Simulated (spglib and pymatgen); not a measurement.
```yaml
crystal:
  lattice:
    - [3.13012, -6.78554, 0.00000]
    - [3.13012, 6.78554, 0.00000]
    - [-2.97915, 0.00000, 6.80562]
  atoms:
    - { symbol: Gd, position: [0.63210, 0.36790, 0.25000] }
    - { symbol: Gd, position: [0.36790, 0.63210, 0.75000] }
    - { symbol: Si, position: [0.72400, 0.81640, 0.17510] }
    - { symbol: Si, position: [0.27600, 0.18360, 0.82490] }
    - { symbol: Si, position: [0.18360, 0.27600, 0.32490] }
    - { symbol: Si, position: [0.81640, 0.72400, 0.67510] }
    - { symbol: Si, position: [0.50000, 0.00000, 0.50000] }
    - { symbol: Si, position: [0.00000, 0.50000, 0.00000] }
    - { symbol: Ni, position: [0.80380, 0.13960, 0.07930] }
    - { symbol: Ni, position: [0.19620, 0.86040, 0.92070] }
    - { symbol: Ni, position: [0.86040, 0.19620, 0.42070] }
    - { symbol: Ni, position: [0.13960, 0.80380, 0.57930] }
    - { symbol: Ni, position: [0.43140, 0.85000, 0.17100] }
    - { symbol: Ni, position: [0.56860, 0.15000, 0.82900] }
    - { symbol: Ni, position: [0.15000, 0.56860, 0.32900] }
    - { symbol: Ni, position: [0.85000, 0.43140, 0.67100] }
    - { symbol: Ni, position: [0.56160, 0.71240, 0.43010] }
    - { symbol: Ni, position: [0.43840, 0.28760, 0.56990] }
    - { symbol: Ni, position: [0.28760, 0.43840, 0.06990] }
    - { symbol: Ni, position: [0.71240, 0.56160, 0.93010] }
    - { symbol: Ni, position: [0.12230, 0.87770, 0.25000] }
    - { symbol: Ni, position: [0.87770, 0.12230, 0.75000] }
    - { symbol: Ni, position: [0.00000, 0.00000, 0.50000] }
    - { symbol: Ni, position: [0.00000, 0.00000, 0.00000] }
```

Problem. Give it as an XYZ file.

Solution. 
```xyz
24
Lattice="3.1301 -6.7855 0.0000 3.1301 6.7855 0.0000 -2.9791 0.0000 6.8056" Properties=species:S:1:pos:R:3 pbc="T T T"
Gd     2.3853    -1.7927     1.7014
Gd     0.8958     1.7927     5.1042
Si     4.3000     0.6270     1.1917
Si    -1.0189    -0.6270     5.6140
Si     0.4707     0.6270     2.2111
Si     2.8104    -0.6270     4.5945
Si     0.0755    -3.3928     3.4028
Si     1.5651     3.3928     0.0000
Ni     2.7167    -4.5070     0.5397
Ni     0.5644     4.5070     6.2659
Ni     2.0540    -4.5070     2.8631
Ni     1.2271     4.5070     3.9425
Ni     3.5015     2.8404     1.1638
Ni    -0.2204    -2.8404     5.6419
Ni     1.2692     2.8404     2.2390
Ni     2.0119    -2.8404     4.5666
Ni     2.7064     1.0233     2.9271
Ni     0.5747    -1.0233     3.8785
Ni     2.0642     1.0233     0.4757
Ni     1.2169    -1.0233     6.3299
Ni     2.3853     5.1258     1.7014
Ni     0.8958    -5.1258     5.1042
Ni    -1.4896     0.0000     3.4028
Ni     0.0000     0.0000     0.0000
```

The structure is the DFT-relaxed one (GGA, GGA+U or r2SCAN) of Materials Project entry mp-1190689. Analysis: spglib and pymatgen, 0.01 Å.
